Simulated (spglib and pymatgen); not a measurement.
# Pb in C2/m

Space group C2/m (No. 12); a = 6.0772 Å, b = 3.5006 Å, c = 6.4519 Å, α = 90.00°, β = 109.14°, γ = 90.00°

| atom | site | symmetry | x | y | z |
|---|---|---|---|---|---|
| Pb | 4i | m | 0.0915 | 0.0000 | 0.2737 |

Q: Describe the stacking of atomic layers parallel to (100) and the surface mesh of an ideal cut.

A: Surface mesh 3.501 Å × 6.452 Å, angle 90.0°, area 22.59 Å². The stacking repeats (up to a lateral shift) every 2.871 Å. Layers (atoms within 0.1 Å grouped), per mesh:

```json
[
 {"layer": "1", "height (Å)": "0.00", "atoms": "Pb", "gap to next (Å)": "1.05"},
 {"layer": "2", "height (Å)": "1.05", "atoms": "Pb", "gap to next (Å)": "1.82"}
]
```

The structure is the DFT-relaxed one (GGA, GGA+U or r2SCAN) of Materials Project entry mp-1057273. By spglib and pymatgen, symprec 0.01 Å.
